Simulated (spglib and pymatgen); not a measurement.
K2RbTmV2O8: one structure

```cif
data_K2O8RbTmV2
_chemical_formula_sum 'K2 Rb1 Tm1 V2 O8'
_space_group_name_H-M_alt 'P-3m1'
_space_group_IT_number 164
_space_group_name_Hall '-P 3 2"'
_cell_length_a 5.97246
_cell_length_b 5.97246
_cell_length_c 7.81178
_cell_angle_alpha 90.000
_cell_angle_beta 90.000
_cell_angle_gamma 120.000
loop_
_atom_site_label
_atom_site_type_symbol
_atom_site_symmetry_multiplicity
_atom_site_Wyckoff_symbol
_atom_site_fract_x
_atom_site_fract_y
_atom_site_fract_z
_atom_site_occupancy
K1 K 2 d 0.66667 0.33333 0.29749 1
Rb1 Rb 1 a 0.00000 0.00000 0.00000 1
Tm1 Tm 1 b 0.00000 0.00000 0.50000 1
V1 V 2 d 0.33333 0.66667 0.25401 1
O1 O 2 d 0.33333 0.66667 0.03808 1
O2 O 6 i 0.17260 0.34520 0.32999 1
```

List the strongest reflections for Cu Kα radiation (λ = 1.54184 Å).

Simulated powder pattern, Cu Kα, λ = 1.54184 Å (kinematic, ideal powder, no thermal factors, no anomalous dispersion; the 30 strongest lines at most, above 1 %, up to 2θ = 90°):

```csv
2θ (°),I/Imax (%),hkl
11.33,22,(0001)
17.14,39,(1 0 -1 0)
20.59,26,(1 0 -1 1)+(0 1 -1 1)
28.64,100,(0 1 -1 2)+(1 0 -1 2)
29.92,85,(1 1 -2 0)
36.60,3.3,(2 0 -2 1)+(0 2 -2 1)
37.93,8.9,(1 1 -2 2)
38.72,6.7,(0 1 -1 3)+(1 0 -1 3)
41.90,48,(2 0 -2 2)+(0 2 -2 2)
46.45,8.3,(2 1 -3 0)
46.50,5.7,(0004)
47.97,5.7,(2 1 -3 1)+(1 2 -3 1)
49.69,6.6,(2 0 -2 3)+(0 2 -2 3)
49.92,7.1,(1 0 -1 4)+(0 1 -1 4)
52.33,36,(1 2 -3 2)+(2 1 -3 2)
53.12,16,(3 0 -3 0)
56.29,24,(1 1 -2 4)
59.09,3.3,(1 2 -3 3)+(2 1 -3 3)
59.29,6.5,(0 2 -2 4)+(2 0 -2 4)
62.17,15,(2 2 -4 0)
67.83,5.7,(2 1 -3 4)+(1 2 -3 4)
69.85,15,(3 1 -4 2)+(1 3 -4 2)
73.23,11,(3 0 -3 4)+(0 3 -3 4)
75.26,5.9,(0 1 -1 6)+(1 0 -1 6)
77.81,7.0,(0 4 -4 2)+(4 0 -4 2)
81.07,6.5,(2 2 -4 4)
83.05,3.5,(2 0 -2 6)+(0 2 -2 6)
83.64,3.6,(1 3 -4 4)+(3 1 -4 4)
85.53,9.4,(2 3 -5 2)+(3 2 -5 2)
86.16,7.7,(4 1 -5 0)
```

Coordinates from mp-1211717 of the Materials Project (computed, not measured). By spglib and pymatgen, symprec 0.01 Å.
